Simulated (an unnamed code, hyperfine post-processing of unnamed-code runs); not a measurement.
# A contact shift by hand: 7Li in LiVH2OF5

A spin-polarised calculation (DFT, PBEsol+U, plane-wave PAW, default files (PAW set soft_2), collinear spin, scalar-relativistic; the unnamed code) with all V moments parallel (S = 0.5 each) puts a spin density ρ↑ − ρ↓ of 0.006372 e/Å³, counted along the moments, at one Li nucleus (4 V through links of 116 to 125° (2), 127° (1) and 149° (1)). Take g = 2, spin-only moments and Θ = 0 K (a pure Curie law); γ/2π of 7Li is 16.5483 MHz/T.

**Task.** Find the contact field, the hyperfine constant and the contact shift at 320 K and 270 K, supposing that the crystal is a paramagnet with these local moments at both.

1. A spin density ρ_s carries a moment density μB ρ_s, and the contact field is B_c = (2μ₀/3) μB ρ_s. For 1 e/Å³ that is 7.769 T, so B_c = 0.0495 T.

2. With H = A S·I summed over the ions, A = γB_c/(2πS) = 16.5483 × 0.0495 / 0.5 = 1.64 MHz.

3. In a field B0 the paramagnet reaches only a fraction of saturation, M/M_sat = g μB (S + 1) B0 / [3 k_B (T − Θ)]. At 320 K this is 2.0991e-03 per tesla, or 0.493 % at 2.35 T.

4. The shift is that fraction of B_c over B0, so B0 drops out: δ = 0.0495 × 2.0991e-03 × 10⁶ = 104 ppm at 320 K.

5. At 270 K it scales by (320 − Θ)/(270 − Θ) = 1.185, to 123 ppm.

6. The sign says that the spin at the nucleus is parallel to the V moments, as where half-filled orbitals delocalise onto the site. Over this level and the 2 others of the session's ladder with the same moment and an open gap (any hybrids aside), the field runs from 0.0470 to 0.0546 T. Orbital and pseudocontact parts are not included.

Wall times in the study that this comes from, which may hold more runs than are used here (unnamed code, LiVH2OF5, 20 atoms, k-mesh 4×4×3), all on 4 threads of Arm Neoverse V1, shared host:

| run | level | cutoff | runs | wall time |
| --- | --- | --- | --- | --- |
| relaxation of atoms and fields at the nuclei | PBEsol+U, spin-polarised | 420 eV | 1 | 3.2 min |
| SCF and fields at the nuclei | PBEsol+U, spin-polarised | 420 eV | 4 | 42 to 47 s each |
| SCF and fields at the nuclei | LDA+U, spin-polarised | 420 eV | 1 | 52 s |
| SCF and fields at the nuclei (altered settings) | PBEsol+U, spin-polarised | 400 eV | 1 | 40 s |

[Hosts, paths, dates, database ids (printed as entryN), source tags and the programs' standing remarks are cut or masked in the printed files.]
